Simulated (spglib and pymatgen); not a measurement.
## Mn3Al10: a form to analyse

```yaml
crystal:
  lattice:
    - [7.49858, 0.00000, 0.00000]
    - [-3.74929, 6.49396, 0.00000]
    - [0.00000, 0.00000, 7.82837]
  atoms:
    - { symbol: Mn, position: [0.11853, 0.23705, 0.25000] }
    - { symbol: Mn, position: [0.88148, 0.76295, 0.75000] }
    - { symbol: Mn, position: [0.88148, 0.11853, 0.75000] }
    - { symbol: Mn, position: [0.11853, 0.88148, 0.25000] }
    - { symbol: Mn, position: [0.76295, 0.88148, 0.25000] }
    - { symbol: Mn, position: [0.23705, 0.11853, 0.75000] }
    - { symbol: Al, position: [0.00000, 0.00000, 0.00000] }
    - { symbol: Al, position: [0.00000, 0.00000, 0.50000] }
    - { symbol: Al, position: [0.45648, 0.91295, 0.25000] }
    - { symbol: Al, position: [0.54353, 0.08705, 0.75000] }
    - { symbol: Al, position: [0.54353, 0.45648, 0.75000] }
    - { symbol: Al, position: [0.45648, 0.54353, 0.25000] }
    - { symbol: Al, position: [0.08705, 0.54353, 0.25000] }
    - { symbol: Al, position: [0.91295, 0.45648, 0.75000] }
    - { symbol: Al, position: [0.20248, 0.40497, 0.93726] }
    - { symbol: Al, position: [0.79751, 0.59503, 0.06274] }
    - { symbol: Al, position: [0.79751, 0.20248, 0.43726] }
    - { symbol: Al, position: [0.20248, 0.79751, 0.56274] }
    - { symbol: Al, position: [0.59503, 0.79751, 0.93726] }
    - { symbol: Al, position: [0.40497, 0.20248, 0.06274] }
    - { symbol: Al, position: [0.79751, 0.59503, 0.43726] }
    - { symbol: Al, position: [0.20248, 0.40497, 0.56274] }
    - { symbol: Al, position: [0.20248, 0.79751, 0.93726] }
    - { symbol: Al, position: [0.79751, 0.20248, 0.06274] }
    - { symbol: Al, position: [0.40497, 0.20248, 0.43726] }
    - { symbol: Al, position: [0.59503, 0.79751, 0.56274] }
```

Convert this structure to an XYZ file.


```xyz
26
Lattice="7.4986 0.0000 0.0000 -3.7493 6.4940 0.0000 0.0000 0.0000 7.8284" Properties=species:S:1:pos:R:3 pbc="T T T"
Mn     0.0000     1.5394     1.9571
Mn     3.7493     4.9546     5.8713
Mn     6.1654     0.7697     5.8713
Mn    -2.4161     5.7243     1.9571
Mn     2.4161     5.7243     1.9571
Mn     1.3332     0.7697     5.8713
Al     0.0000     0.0000     0.0000
Al     0.0000     0.0000     3.9142
Al     0.0000     5.9287     1.9571
Al     3.7493     0.5653     5.8713
Al     2.3642     2.9643     5.8713
Al     1.3851     3.5296     1.9571
Al    -1.3851     3.5296     1.9571
Al     5.1344     2.9643     5.8713
Al     0.0000     2.6299     7.3372
Al     3.7493     3.8641     0.4912
Al     5.2211     1.3149     3.4230
Al    -1.4718     5.1790     4.4053
Al     1.4718     5.1790     7.3372
Al     2.2775     1.3149     0.4912
Al     3.7493     3.8641     3.4230
Al     0.0000     2.6299     4.4053
Al    -1.4718     5.1790     7.3372
Al     5.2211     1.3149     0.4912
Al     2.2775     1.3149     3.4230
Al     1.4718     5.1790     4.4053
```

Structure: Materials Project mp-16511, relaxed with DFT. By spglib and pymatgen, symprec 0.01 Å.
